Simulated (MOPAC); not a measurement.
Job for MOPAC: PM3 on C2H6BBr (SMILES CCBBr), a point of a torsion scan.

```
PM3 1SCF PRECISE CHARGE=0 THREADS=1
C2H6BBr

C     -0.92698315 1     0.73644266 1    -0.15441996 1
C     -0.20949360 1    -0.61353264 1    -0.07883107 1
B      1.22078924 1    -0.62586133 1     0.57748221 1
Br     2.01162794 1     0.92512892 1     1.23445865 1
H     -1.07160923 1     1.15235247 1     0.84101735 1
H     -1.90271949 1     0.62983050 1    -0.62404571 1
H     -0.34551399 1     1.44995748 1    -0.73549210 1
H     -0.13351430 1    -1.03370830 1    -1.08942720 1
H     -0.84683392 1    -1.32618595 1     0.45926112 1
H      1.82738247 1    -1.62639676 1     0.66785921 1
```

Program output:

```
*******************************************************************************
 **                                                                           **
 **                              MOPAC v23.2.5                                **
 **                                                                           **
 *******************************************************************************
 ** MOPAC's Digital Object Identifier: https://doi.org/10.5281/zenodo.6511958 **
 **                                                                           **
 ** Please cite the open-source release paper for use of this MOPAC version:  **
 ** J. E. Moussa and J. J. P. Stewart (2026)                                  **
 ** MOPAC: An open-source semiempirical molecular orbital program             **
 ** J. Open Source Softw., 11(119), 8025, https://doi.org/10.21105/joss.08025 **
 *******************************************************************************

                              PM3 CALCULATION RESULTS

 *******************************************************************************
 *  PM3        - The PM3 Hamiltonian to be used
 *
 *
 *
 *                 CHARGE ON SYSTEM = 0
 *
 *
 *
 *  PRECISE    - TIGHTER CRITERIA TO BE USED
 *  1SCF       - DO 1 SCF AND THEN STOP
 *  THREADS=1  - MULTI-THREADING NOT USED
 *  T=         - A TIME OF 172800.0 SECONDS REQUESTED
 *  DUMP=N     - RESTART FILE WRITTEN EVERY 7200.0 SECONDS REQUESTED
 *******************************************************************************
PM3 1SCF PRECISE CHARGE=0 THREADS=1
 C2H6BBr

   ATOM   CHEMICAL          X               Y               Z
  NUMBER   SYMBOL      (ANGSTROMS)     (ANGSTROMS)     (ANGSTROMS)

     1       C         -0.92698315  *   0.73644266  *  -0.15441996  *
     2       C         -0.20949360  *  -0.61353264  *  -0.07883107  *
     3       B          1.22078924  *  -0.62586133  *   0.57748221  *
     4      Br          2.01162794  *   0.92512892  *   1.23445865  *
     5       H         -1.07160923  *   1.15235247  *   0.84101735  *
     6       H         -1.90271949  *   0.62983050  *  -0.62404571  *
     7       H         -0.34551399  *   1.44995748  *  -0.73549210  *
     8       H         -0.13351430  *  -1.03370830  *  -1.08942720  *
     9       H         -0.84683392  *  -1.32618595  *   0.45926112  *
    10       H          1.82738247  *  -1.62639676  *   0.66785921  *



          CARTESIAN COORDINATES

    NO.       ATOM           X           Y           Z

     1         C         -0.9270      0.7364     -0.1544
     2         C         -0.2095     -0.6135     -0.0788
     3         B          1.2208     -0.6259      0.5775
     4        Br          2.0116      0.9251      1.2345
     5         H         -1.0716      1.1524      0.8410
     6         H         -1.9027      0.6298     -0.6240
     7         H         -0.3455      1.4500     -0.7355
     8         H         -0.1335     -1.0337     -1.0894
     9         H         -0.8468     -1.3262      0.4593
    10         H          1.8274     -1.6264      0.6679

  H: (PM3): J. J. P. STEWART, J. COMP. CHEM. 10, 209 (1989).
  B: (PM3): J. J. P. STEWART, J. MOL. MOD., 10, 155-164 (2004)
  C: (PM3): J. J. P. STEWART, J. COMP. CHEM. 10, 209 (1989).
 Br: (PM3): J. J. P. STEWART, J. COMP. CHEM. 10, 209 (1989).

           Empirical Formula: C2 H6 B Br  =    10 atoms



      MOLECULAR POINT GROUP   :   Cs


      RHF CALCULATION, NO. OF DOUBLY OCCUPIED LEVELS = 12


 -------------------------------------------------------------------------------
 PM3 1SCF PRECISE CHARGE=0 THREADS=1
 C2H6BBr



     1SCF WAS SPECIFIED, SO BFGS WAS NOT USED
     SCF FIELD WAS ACHIEVED


                              PM3 CALCULATION
                                                       MOPAC v23.2.5 Linux




          FINAL HEAT OF FORMATION =         -8.80871 KCAL/MOL =     -36.85566 KJ/MOL


          COSMO AREA              =        118.66 SQUARE ANGSTROMS
          COSMO VOLUME            =        106.94 CUBIC ANGSTROMS

          IONIZATION POTENTIAL    =         11.511972 EV
          HOMO LUMO ENERGIES (EV) =        -11.512 -0.141
          NO. OF FILLED LEVELS    =         12
          MOLECULAR WEIGHT        =        120.7834         POINT GROUP:  Cs

          MOLECULAR DIMENSIONS (Angstroms)

            Atom       Atom       Distance
            H    10    H     6     4.54678
           Br     4    H     9     3.42681
            H     8    H     5     2.23234


          SCF CALCULATIONS        =          1





   ATOM   CHEMICAL          X               Y               Z
  NUMBER   SYMBOL      (ANGSTROMS)     (ANGSTROMS)     (ANGSTROMS)

     1       C         -0.92698315  *   0.73644266  *  -0.15441996  *
     2       C         -0.20949360  *  -0.61353264  *  -0.07883107  *
     3       B          1.22078924  *  -0.62586133  *   0.57748221  *
     4      Br          2.01162794  *   0.92512892  *   1.23445865  *
     5       H         -1.07160923  *   1.15235247  *   0.84101735  *
     6       H         -1.90271949  *   0.62983050  *  -0.62404571  *
     7       H         -0.34551399  *   1.44995748  *  -0.73549210  *
     8       H         -0.13351430  *  -1.03370830  *  -1.08942720  *
     9       H         -0.84683392  *  -1.32618595  *   0.45926112  *
    10       H          1.82738247  *  -1.62639676  *   0.66785921  *

                             CARTESIAN COORDINATES

   1    C       -0.926983150     0.736442660    -0.154419960
   2    C       -0.209493600    -0.613532640    -0.078831070
   3    B        1.220789240    -0.625861330     0.577482210
   4   Br        2.011627940     0.925128920     1.234458650
   5    H       -1.071609230     1.152352470     0.841017350
   6    H       -1.902719490     0.629830500    -0.624045710
   7    H       -0.345513990     1.449957480    -0.735492100
   8    H       -0.133514300    -1.033708300    -1.089427200
   9    H       -0.846833920    -1.326185950     0.459261120
  10    H        1.827382470    -1.626396760     0.667859210


           Empirical Formula: C2 H6 B Br  =    10 atoms



      MOLECULAR POINT GROUP   :   Cs


                  EIGENVALUES
 -35.23629 -24.98885 -21.97796 -19.28024 -16.01444 -15.85109 -14.35879 -13.04498
 -12.63966 -12.43898 -12.19856 -11.51197  -0.14086   0.75825   2.75305   3.49332
   3.62214   3.67958   3.97518   4.47217   4.56397   4.61477


              NET ATOMIC CHARGES AND DIPOLE CONTRIBUTIONS

  ATOM NO.   TYPE          CHARGE      No. of ELECS.   s-Pop       p-Pop
    1          C          -0.092042        4.0920     1.13249     2.95955
    2          C          -0.147894        4.1479     1.13449     3.01340
    3          B          -0.041657        3.0417     1.15674     1.88491
    4         Br          -0.115360        7.1154     1.83852     5.27684
    5          H           0.047074        0.9529     0.95293
    6          H           0.037773        0.9622     0.96223
    7          H           0.047060        0.9529     0.95294
    8          H           0.096238        0.9038     0.90376
    9          H           0.096245        0.9038     0.90376
   10          H           0.072564        0.9274     0.92744
 DIPOLE           X         Y         Z       TOTAL
 POINT-CHG.    -1.282    -1.232    -0.823     1.960
 HYBRID        -0.170    -0.004    -0.079     0.187
 SUM           -1.452    -1.237    -0.902     2.110


          ATOMIC ORBITAL ELECTRON POPULATIONS

     Atom    s        px        py        pz
    1  C   1.13249   0.98667   0.95367   1.01921
    2  C   1.13449   0.99921   0.99935   1.01485
    3  B   1.15674   0.77384   0.78688   0.32420
    4 Br   1.83852   1.85814   1.58226   1.83643
    5  H   0.95293
    6  H   0.96223
    7  H   0.95294
    8  H   0.90376
    9  H   0.90376
   10  H   0.92744

 **********************
 *                    *
 * JOB ENDED NORMALLY *
 *                    *
 **********************




 == MOPAC DONE ==
```

The run finished.

Cost: about 0.020 core-seconds (a rough figure).
